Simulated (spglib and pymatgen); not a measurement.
Consider the following.

```cif
data_Br8Cs4Re12S16
_chemical_formula_sum 'Cs4 Re12 S16 Br8'
_space_group_name_H-M_alt 'P 1'
_space_group_IT_number 1
_cell_length_a 6.47087
_cell_length_b 18.92505
_cell_length_c 10.14817
_cell_angle_alpha 90.000
_cell_angle_beta 114.248
_cell_angle_gamma 90.000
loop_
_space_group_symop_operation_xyz
  'x, y, z'
loop_
_atom_site_label
_atom_site_type_symbol
_atom_site_fract_x
_atom_site_fract_y
_atom_site_fract_z
_atom_site_occupancy
Cs1 Cs 0.94970 0.69010 0.94140 1
Cs2 Cs 0.05030 0.30990 0.05860 1
Cs3 Cs 0.05030 0.19010 0.55860 1
Cs4 Cs 0.94970 0.80990 0.44140 1
Re1 Re 0.21950 0.49420 0.42810 1
Re2 Re 0.78050 0.50580 0.57190 1
Re3 Re 0.78050 0.99420 0.07190 1
Re4 Re 0.21950 0.00580 0.92810 1
Re5 Re 0.17450 0.05780 0.15510 1
Re6 Re 0.82550 0.94220 0.84490 1
Re7 Re 0.82550 0.55780 0.34490 1
Re8 Re 0.17450 0.44220 0.65510 1
Re9 Re 0.14010 0.58040 0.60460 1
Re10 Re 0.85990 0.41960 0.39540 1
Re11 Re 0.85990 0.08040 0.89540 1
Re12 Re 0.14010 0.91960 0.10460 1
S1 S 0.23280 0.36910 0.47770 1
S2 S 0.76720 0.63090 0.52230 1
S3 S 0.76720 0.86910 0.02230 1
S4 S 0.23280 0.13090 0.97770 1
S5 S 0.82940 0.11980 0.11350 1
S6 S 0.17060 0.88020 0.88650 1
S7 S 0.17060 0.61980 0.38650 1
S8 S 0.82940 0.38020 0.61350 1
S9 S 0.91490 0.02570 0.69510 1
S10 S 0.08510 0.97430 0.30490 1
S11 S 0.08510 0.52570 0.80490 1
S12 S 0.91490 0.47430 0.19510 1
S13 S 0.49660 0.51630 0.68410 1
S14 S 0.50340 0.48370 0.31590 1
S15 S 0.50340 0.01630 0.81590 1
S16 S 0.49660 0.98370 0.18410 1
Br1 Br 0.40740 0.36110 0.86780 1
Br2 Br 0.59260 0.63890 0.13220 1
Br3 Br 0.59260 0.86110 0.63220 1
Br4 Br 0.40740 0.13890 0.36780 1
Br5 Br 0.31950 0.69590 0.74190 1
Br6 Br 0.68050 0.30410 0.25810 1
Br7 Br 0.68050 0.19590 0.75810 1
Br8 Br 0.31950 0.80410 0.24190 1
```

**Question.** Find the space group, the conventional cell and the occupied Wyckoff positions.

**Answer.** Monoclinic, point group 2/m, Pearson symbol mP40; the primitive cell holds 40 atoms. Sites, in one of the equivalent choices of origin:

Space group P2₁/c (No. 14); a = 6.471 Å, b = 18.925 Å, c = 10.148 Å, α = 90.00°, β = 114.25°, γ = 90.00°

```csv
atom,site,symmetry,x,y,z
Cs,4e,1,0.0503,0.3099,0.0586
Re,4e,1,0.2195,0.4942,0.4281
Re,4e,1,0.1745,0.0578,0.1551
Re,4e,1,0.1401,0.9196,0.1046
S,4e,1,0.2328,0.3691,0.4777
S,4e,1,0.8294,0.1198,0.1135
S,4e,1,0.0851,0.9743,0.3049
S,4e,1,0.5034,0.4837,0.3159
Br,4e,1,0.4074,0.1389,0.3678
Br,4e,1,0.6805,0.3041,0.2581
```

Structure: Materials Project mp-683890, relaxed with DFT. Analysis: spglib and pymatgen, 0.01 Å.
